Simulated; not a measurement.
# 1T-CdClBr monolayer in a perpendicular field, part 2 of 2

Aim: how the 1T-CdClBr monolayer screens a field along its normal, and what the field does to its bands. A positive field points along +c.

Plane-wave DFT, PBE-D3(BJ), built-in PAW.

So far, gap on the k-mesh (eV): step 2 (relaxation) 3.35.

## (3) Single point, field 0

A sawtooth potential applies the field, turning back in the middle of the vacuum. With the dipole correction the typed value is the field outside the slab. The induced dipole is small, so the SCF threshold is tight.

The cell differs from the one that the last finished run ended in (c 35.174 → 21.038 Å).

input.yaml reads:

```yaml
crystal:
  lattice:
    - [3.9246980634, 0.0, 0.0]
    - [-1.9623490317, 3.3988882251, 0.0]
    - [0.0, 0.0, 21.0377298975]
  atoms:
    - { symbol: Br, position: [0.6666666667, 0.3333333333, 0.4278028116] }
    - { symbol: Cd, position: [0.0, 0.0, 0.5045986427] }
    - { symbol: Cl, position: [0.3333333333, 0.6666666667, 0.5721971884] }
kpoints:
  mp_grid: { grid: [12, 12, 1] }
  band_path:
    path: [[0, 0, 0], [0.5, 0, 0], [0.33333333, 0.33333333, 0], [0, 0, 0]]
    npoints: 16
hamiltonian:
  xc: pbe
  dispersion: d3bj
scf:
  occupations: { method: fermi_dirac, width: 0.02585 }
  convergence: { dr2_threshold: 1.0e-10 }
efield:
  axis: 3
  dipole_correction: true
  ramp_position: 0.97
  ramp_width: 0.06
  amplitude: 0
output:
  dos: { projected: true, e_range: [-6, 5] }
  write_potential: true
  write_density: true
  volumetric_format: npy
  elf: true
```

The run is started by

```console
$ dft run input.yaml --threads 2 --pin off --max-ram 3072MiB --backend cpu --events-out ev --progress --plain --runs-dir out
```

Numbers of over 12 decimals in the logs are rounded to 6 here.

The log of the run:

```text
[...]
Crystal: 3 atoms, lattice volume = 280.635 Å³
Basis set: ecut = 420 eV, 5531 PW (Γ)
Bands: 21, of which v1, the nominal top of the filled ones, is band 17 counted from 1 (16 counted from 0)
Symmetry: 6 space group operations
[...]
k-points: 19 of 144 (time reversal used)
[...]
SCF iter   1: F=—  HF=-12120.662108 eV  |F-HF|=—  |Δ(HF+E_count)|=         —  Δρ=5.16e-4  dr2=4.19e-3  ethr=1.77e-3  p=-0.024 e·Å  D=-1.55e-2 V/Å  ΔV_dip=0.33 eV  dr2_dipole=9.72e-4  V_vac-E_F(+/−)=5.81/5.48 eV  ⟨swp⟩=13.4  Hψ=2875  notcnv=0
efield: sawtooth ramp at fractional position 0.9700 (set: `efield.ramp_position`, or a place that a band, a saddle search or an elastic batch's reference lends), width 0.0600; the density the first Hamiltonian is built on has a dipole p = -0.024 e·Å; the dipole correction subtracts the counter field D = -1.55e-2 V/Å, which shifts the + side's vacuum level by +0.33 eV against the − side's; the planar-averaged density in the ramp window peaks in size at 1.5e-6 e/Å³
[...]
SCF iter   2: F=—  HF=-12120.662641 eV  |F-HF|=—  |Δ(HF+E_count)|=   5.33e-4  Δρ=4.06e-4  dr2=1.27e-3  ethr=1.23e-5  p=-0.009 e·Å  D=-5.74e-3 V/Å  ΔV_dip=0.12 eV  dr2_dipole=2.07e-4  V_vac-E_F(+/−)=5.69/5.57 eV  ⟨swp⟩=2.9  Hψ=908  notcnv=0
[...]
SCF iter   9: F=-12120.662607 eV  HF=-12120.662607 eV  |F-HF|=1.82e-12  |Δ(HF+E_count)|=  1.24e-10  Δρ=1.42e-7  dr2=6.49e-11  ethr=1.00e-12  p=-0.014 e·Å  D=-8.93e-3 V/Å  ΔV_dip=0.19 eV  dr2_dipole=5.88e-14  V_vac-E_F(+/−)=5.73/5.54 eV  ⟨swp⟩=6.1  Hψ=1350  notcnv=0
SCF 1 converged in 9 iterations: F = -12120.662607 eV  dr2 = 6.49e-11
[...]
NSCF: frozen V_eff on 49 k-points
efield: sawtooth ramp at fractional position 0.9700 (kept from the solve that this one continues, or follows in the run), width 0.0600; the density the first Hamiltonian is built on has a dipole p = -0.014 e·Å; the dipole correction subtracts the counter field D = -8.93e-3 V/Å, which shifts the + side's vacuum level by +0.19 eV against the − side's; the planar-averaged density in the ramp window peaks in size at 2.3e-7 e/Å³
[...]
SCF converged after 9 iterations
Free energy (F): -12120.662607 eV
[...]
Internal energy: -12120.662607 eV  (E = F + TS)
E sigma→0 (E₀):  -12120.662607 eV
Fermi energy:    -2.319207 eV
Dipole field:    D = -0.008927 V/Å  (p = -0.013845 e·Å, saw-weighted, corrected)
Work function:   Φ+ = 5.7270 eV   Φ− = 5.5392 eV
Levels:          The Fermi level and band energies are counted from a zero that moves with the ramp; work functions are not
[...]
--- Band table (eV; the first three rows and the last of 19) ---
  k-point 0: bands = [... 13 lower, -4.9705, -4.9705, -4.0143, -4.0143, -0.6630, 1.5582, 2.9536, 3.1229]
  k-point 1: bands = [... 13 lower, -5.0139, -4.9456, -4.2220, -4.0405, -0.4642, 1.8170, 3.0057, 3.1867]
  k-point 2: bands = [... 13 lower, -5.1369, -4.8867, -4.6642, -4.1031, -0.0426, 2.3373, 3.0717, 3.3938]
  k-point 18: bands = [... 13 lower, -6.2444, -5.9843, -4.7395, -4.4910, 0.5546, 3.6390, 3.7240, 5.0177]
```

The job ended after 13 s (2 threads of Arm Neoverse V1, shared host; peak memory 0.52 GiB; 25 s of CPU time).

Numbers from this step:

```
dipole along the normal            : -0.01384 e·Å
gap along the path                 : 3.351 eV
smallest direct gap along the path : 3.351 eV
step between the vacuum levels     : 0.1878 eV
ionisation energy, upper face      : 7.422 eV
electron affinity, upper face      : 4.071 eV
ionisation energy, lower face      : 7.234 eV
gap, the smaller of path and mesh  : 3.351 eV
```

Running mean over a fixed 2.8 Å (it still follows the layers) of the planar mean; the ramp of the sawtooth is left out. Electron's electrostatic potential energy less the Fermi level against z:

```tsv
z (Å)	electron's electrostatic potential energy less the Fermi level (eV)
2.92	5.54
3.36	5.54
3.80	5.54
4.09	5.54
4.53	5.54
4.97	5.54
5.41	5.53
5.84	5.52
6.14	5.50
6.57	5.37
7.01	4.82
7.45	3.21
7.89	1.09
8.33	-0.565
8.62	-1.40
9.06	-2.81
9.50	-4.22
9.93	-4.81
10.37	-4.38
10.66	-4.04
11.10	-3.75
11.54	-3.04
11.98	-1.61
12.42	-0.0270
12.71	0.928
13.15	2.43
13.59	4.05
14.03	5.22
14.46	5.61
14.90	5.70
15.19	5.72
15.63	5.72
16.07	5.73
16.51	5.73
16.95	5.73
17.24	5.73
17.68	5.73
18.12	5.73
```

The density of states has structure finer than the step of the table below, so its rows give means over 0.25 eV, whole bins alone (the curve runs from -6 to 3.65 eV). Peaks (eV: height): -5.170: 18.2, -4.150: 5.57, -3.240: 6.20, -2.420: 7.52, -2.330: 14.6, -2.170: 10.9, 2.820: 6.25.

Table of density of states by energy, zero at the Fermi level of the run, which the smearing sets inside the gap; means over each step:

```tsv
energy (eV)	density of states (states/eV a cell)
-5.50	0
-5.25	4.03
-5.00	2.97
-4.75	1.56
-4.50	1.01
-4.25	2.70
-4.00	1.72
-3.75	2.37
-3.50	3.64
-3.25	5.15
-3.00	3.20
-2.75	2.51
-2.50	2.36
-2.25	8.07
-2.00	5.36
-1.75	1.50
-1.50	0
-1.25	0
-1.00	0
-0.75	0
-0.50	0
-0.25	0
0.00	0
0.25	0
0.50	0
0.75	0
1.00	0
1.25	0
1.50	0
1.75	0.182
2.00	0.328
2.25	0.722
2.50	3.31
2.75	3.68
3.00	0.0138
3.25	0
```

Projected DOS per atom over height of the atomic layer and energy from the Fermi level. Layers: Br Cd Cl from below.

Ten even steps from '0' (0.00 states/eV) to '9' (3.84 states/eV), each cell a mean:
```
000
010
141
000
000
000
000
000
000
000
000
000
601
904
203
407
205
203
101
222
112
000
```
Columns: height of the atomic layer (Å) from 9 to 12.0 (not evenly spaced); rows upwards: energy from the Fermi level (eV) from -5.96 to 3.58.

Electronic bands along the path, in eV, zero at the Fermi level of the run, which the smearing sets inside the gap:

```tsv
point	band 14	band 15	band 16	band 17	band 18	band 19	band 20	band 21
Γ	-2.65	-2.65	-1.70	-1.70	1.66	3.88	5.27	5.44
halfway	-2.99	-2.87	-2.39	-1.85	2.58	4.72	5.80	6.10
M	-3.36	-3.27	-2.16	-1.95	2.31	4.63	6.66	6.83
halfway	-3.70	-3.32	-2.28	-2.14	2.64	5.29	6.48	7.01
K	-3.93	-3.67	-2.42	-2.17	2.87	5.96	6.04	7.34
halfway	-3.45	-2.79	-2.32	-2.08	2.74	5.30	5.55	6.36
Γ	-2.65	-2.65	-1.70	-1.70	1.66	3.88	5.27	5.44
```

The electronic bands as a text plot (rows in eV, shown from -5.2 to 5.4 only):

```
    5.2 |++++++++                 +++              ++++++++++++++
    4.8 |      +++++++++++++++++++                       +++
    4.3 |   +++                                             +
    3.9 |+++                                                 ++++
    3.4 |
    3.0 |                            +++++++++++++++
    2.5 |       ++++++++++++   ++++++               ++++++
    2.1 |   ++++            +++                           +++
    1.7 |+++                                                 ++++
    1.2 |
    0.8 |
    0.3 |
   -0.1 |
   -0.6 |
   -1.0 |
   -1.5 |
   -1.9 |*************************             ******************
   -2.4 |      *********************************************
   -2.8 |************                            ****************
   -3.2 |      **   ******************       ****   ********
   -3.7 |        ****           *************  ********
   -4.1 |            ****           ***************
   -4.6 |******          ***********                      *******
   -5.0 |      *******************************************
         Γ                   M           K                      Γ
```

Valence density in the ca plane at fractional y = 0.000, with atoms of Cd within 0.2 Å of it. It is the smooth field of the valence electrons, not physical close to the nuclei.

Values in units of 1e0 e/Å³, 6 rows by 16 columns, each cell a mean:
```
0.0 0.0 0.0 0.0 0.0 0.0 0.0 0.1 5.7 5.7 0.1 0.0 0.0 0.0 0.0 0.0
0.0 0.0 0.0 0.0 0.0 0.0 0.1 0.2 0.4 0.4 0.1 0.0 0.0 0.0 0.0 0.0
0.0 0.0 0.0 0.0 0.0 0.0 0.1 0.3 0.1 0.1 0.2 0.1 0.0 0.0 0.0 0.0
0.0 0.0 0.0 0.0 0.0 0.0 0.1 0.3 0.1 0.1 0.2 0.1 0.0 0.0 0.0 0.0
0.0 0.0 0.0 0.0 0.0 0.0 0.0 0.1 1.0 1.0 0.1 0.0 0.0 0.0 0.0 0.0
0.0 0.0 0.0 0.0 0.0 0.0 0.0 0.1 8.6 8.5 0.1 0.0 0.0 0.0 0.0 0.0
```
Columns run along c (16.0 Å, from fractional 0.09 to 0.85 of the cell), rows up along a (3.9 Å). Atoms in or near the plane, at fractional coordinates: Cd at (0.50, 0.00).

Electrostatic potential energy in the ca plane at fractional y = 0.000, with atoms of Cd within 0.2 Å of it. With pseudopotentials it is smooth inside the atoms' cores, unlike the true potential.

Ten even steps from '0' (-23 eV) to '9' (3 eV), each cell a mean:
```
99999999999999998610000489999999999999999999
99999999999999998740003789999999999999999999
99999999999999998876557889999999999999999999
99999999999999888888888889999999999999999999
99999999999999877888888888999999999999999999
99999999999999887888888888999999999999999999
99999999999999988887778889999999999999999999
99999999999999998863125789999999999999999999
99999999999999998720001589999999999999999999
99999999999999998600000489999999999999999999
```
Columns run along c (16.0 Å, from fractional 0.16 to 0.92 of the cell; values clipped at the 3rd and 97th percentile), rows up along a (3.9 Å). Atoms in or near the plane, at fractional coordinates: Cd at (0.50, 0.00).

ELF in the ca plane at fractional y = 0.000, with atoms of Cd within 0.2 Å of it. It is the smooth field of the valence electrons, not physical close to the nuclei.

Values, 6 rows by 16 columns, each cell a mean:
```
0.00 0.00 0.00 0.00 0.01 0.06 0.22 0.58 0.21 0.04 0.01 0.00 0.00 0.00 0.00 0.00
0.00 0.00 0.00 0.01 0.15 0.44 0.27 0.19 0.23 0.31 0.07 0.00 0.00 0.00 0.00 0.00
0.00 0.00 0.00 0.04 0.37 0.74 0.57 0.12 0.56 0.63 0.20 0.01 0.00 0.00 0.00 0.00
0.00 0.00 0.00 0.03 0.33 0.70 0.51 0.11 0.48 0.58 0.17 0.01 0.00 0.00 0.00 0.00
0.00 0.00 0.00 0.01 0.09 0.28 0.20 0.28 0.17 0.18 0.04 0.00 0.00 0.00 0.00 0.00
0.00 0.00 0.00 0.00 0.01 0.04 0.25 0.69 0.25 0.03 0.00 0.00 0.00 0.00 0.00 0.00
```
Columns run along c (16.0 Å, from fractional 0.16 to 0.92 of the cell), rows up along a (3.9 Å). Atoms in or near the plane, at fractional coordinates: Cd at (0.50, 0.00).

The gap is 3.35 eV, with the valence edge 7.42 eV and the conduction edge 4.07 eV under the upper vacuum level.

## (4) Atoms held, field 0.1 V/Å

Changes to input.yaml since step 3:

```diff
@@ -25,5 +25,4 @@
   ramp_width: 0.06
-  amplitude: 0
+  amplitude: 0.1
 output:
-  dos: { projected: true, e_range: [-6, 5] }
   write_potential: true
@@ -31,2 +30 @@
   volumetric_format: npy
-  elf: true
```

The log of the run:

```text
[...]
Crystal: 3 atoms, lattice volume = 280.635 Å³
Basis set: ecut = 420 eV, 5531 PW (Γ)
Bands: 21, of which v1, the nominal top of the filled ones, is band 17 counted from 1 (16 counted from 0)
Symmetry: 6 space group operations
[...]
k-points: 19 of 144 (time reversal used)
[...]
--- Band table (eV; the first three rows and the last of 19) ---
  k-point 0: bands = [... 13 lower, -4.9558, -4.9558, -4.0430, -4.0430, -0.6718, 1.5458, 2.6436, 3.3480]
  k-point 1: bands = [... 13 lower, -4.9999, -4.9532, -4.2496, -4.0685, -0.4724, 1.8028, 2.7131, 3.4169]
  k-point 2: bands = [... 13 lower, -5.1250, -4.8944, -4.6890, -4.1290, -0.0499, 2.3161, 2.8871, 3.4654]
  k-point 18: bands = [... 13 lower, -6.2506, -5.9963, -4.7432, -4.5123, 0.5458, 3.6218, 3.7137, 5.0393]
[key lines of the parts left out:]
SCF converged after 11 iterations
Free energy (F): -12120.662815 eV
Fermi energy:    -2.337723 eV
Dipole field:    D = 0.011615 V/Å  (p = 0.018013 e·Å, saw-weighted, corrected)
```

It took 13 s on 2 threads; peak memory 0.48 GiB.

The dipole is 0.0180 e·Å, 0.0319 e·Å from its value without field, and the gap 3.371 eV.

## (5) Single point, field -0.1 V/Å

Changes to input.yaml since step 4:

```diff
@@ -25,3 +25,3 @@
   ramp_width: 0.06
-  amplitude: 0.1
+  amplitude: -0.1
 output:
```

The log of the run:

```text
[...]
Crystal: 3 atoms, lattice volume = 280.635 Å³
Basis set: ecut = 420 eV, 5531 PW (Γ)
Bands: 21, of which v1, the nominal top of the filled ones, is band 17 counted from 1 (16 counted from 0)
Symmetry: 6 space group operations
[...]
k-points: 19 of 144 (time reversal used)
[...]
--- Band table (eV; the first three rows and the last of 19) ---
  k-point 0: bands = [... 13 lower, -4.9863, -4.9724, -3.9860, -3.9860, -0.6560, 1.5674, 2.8216, 3.2189]
  k-point 1: bands = [... 13 lower, -5.0290, -4.9382, -4.1946, -4.0129, -0.4578, 1.8262, 2.8925, 3.2644]
  k-point 2: bands = [... 13 lower, -5.1501, -4.8795, -4.6390, -4.0774, -0.0369, 2.3423, 3.0622, 3.3390]
  k-point 18: bands = [... 13 lower, -6.2398, -5.9724, -4.7357, -4.4698, 0.5625, 3.6541, 3.7324, 4.9913]
[key lines of the parts left out:]
SCF converged after 11 iterations
Free energy (F): -12120.665584 eV
Fermi energy:    -2.301830 eV
Dipole field:    D = -0.029462 V/Å  (p = -0.045692 e·Å, saw-weighted, corrected)
```

Wall time 12 s (2 threads); peak memory 0.48 GiB.

The dipole is -0.0457 e·Å, -0.0318 e·Å from its value without field, and the gap 3.330 eV.

## (6) Response, atoms held

This step: plane-wave DFT, PBE-D3(BJ), built-in PAW; response to a field along the normal, atoms held.

The dipoles give the slope, and the difference of two potentials shows where the field is screened.

This step gave:

```
equivalent conductor thickness p/(ε₀AE) : 4.321 Å
distance between the outer atoms        : 3.038 Å
```

The dipole of the cell by applied field:

```tsv
applied field (V/Å)	dipole of the cell (e·Å)
-0.1000	-0.0457
0.0000	-0.0138
0.1000	0.0180
```

Local field over the applied field, running mean. From the potentials at -0.1 and 0.1 V/Å; running mean over 2.5 Å. The local field over applied field by z:

```tsv
z (Å)	local field over applied field
4.5	0.999
5.0	0.998
5.5	0.993
6.0	0.977
6.5	0.934
7.0	0.840
7.5	0.693
8.0	0.525
8.5	0.361
9.0	0.237
9.5	0.178
10.0	0.170
10.5	0.176
11.0	0.194
11.5	0.228
12.0	0.303
12.5	0.427
13.0	0.583
13.5	0.741
14.0	0.872
14.5	0.951
15.0	0.984
15.5	0.995
16.0	0.999
16.5	1.000
```

Electrons, planar mean, per unit field. Table of induced electron density by z:

```tsv
z (Å)	induced electron density (e/Å³ per V/Å)
4.09	7.2e-7
4.53	2.3e-6
4.97	7.3e-6
5.41	2.2e-5
5.84	6.6e-5
6.28	1.9e-4
6.72	4.9e-4
7.16	0.00120
7.60	0.00249
8.04	0.00358
8.47	0.00229
8.91	8.7e-4
9.35	2.4e-4
9.79	-1.0e-3
10.23	-8.6e-4
10.81	4.2e-4
11.25	7.4e-4
11.69	-2.3e-4
12.13	-0.00118
12.56	-0.00263
13.00	-0.00330
13.44	-0.00196
13.88	-8.6e-4
14.32	-3.3e-4
14.76	-1.2e-4
15.19	-3.9e-5
15.63	-1.3e-5
16.07	-3.9e-6
16.51	-1.2e-6
16.95	-3.7e-7
```

The smaller of the gaps on the path and on the k-mesh, counted as 0 under 0.03 eV; in a wide-gap layer a fall can come from a state in the tilted vacuum. Table of gap by applied field:

```tsv
applied field (V/Å)	gap (eV)
-0.1000	3.33
0.0000	3.35
0.1000	3.37
```

By hand: between -0.1 and 0.1 V/Å the dipole changes by 0.06371 e·Å, a slope of 0.3185 e·Å²/V. A perfect conductor of thickness t has p = ε₀AEt, so t = 180.95 × 0.3185 / 13.340 = 4.32 Å (e/ε₀ = 180.95 V·Å, A in Å²).

The induced dipole is that of a conductor 4.32 Å thick.

## (7) Summary of results

| Quantity | Value |
| --- | --- |
| gap without field | 3.35 eV |
| ionisation energy, upper face | 7.42 eV |
| electron affinity, upper face | 4.07 eV |
| step between the vacuum levels | 0.188 eV |
| equivalent conductor thickness, atoms held | 4.32 Å |

**Reading.** The induced dipole equals that of a perfect conductor 4.32 Å thick, while the outer atoms lie 3.04 Å apart; an out-of-plane ε follows only once a thickness t is chosen, by 1 − 1/ε = 4.32 Å / t. The two faces differ: the vacuum level above lies 0.19 eV higher than the one below. The gap goes from 3.35 eV to 3.33 eV at -0.1 V/Å. Semilocal functionals give gaps that are too small, and excitons are not included. Spin-orbit coupling is left out, which matters for the bands of elements this heavy.

[Logs are printed without paths, hosts, clocks, repeated set-up lines and the standing remarks that a program may print on its own settings, such as how far it seeks lower states.]

[Hosts, paths, dates, database ids (printed as entryN), source tags and the programs' standing remarks are cut or masked in the printed files.]

[Maps of the electrostatic potential energy from the program leave out the sawtooth potential of an applied field or a dipole correction, so their vacuum need not be flat; planar profiles and work functions include it.]

[The density of states shown here was stored with 400 of the rows of the run's finer table, so its peaks can read low, often by over a quarter, or be missed, and its means over a window can be off by a tenth or more.]
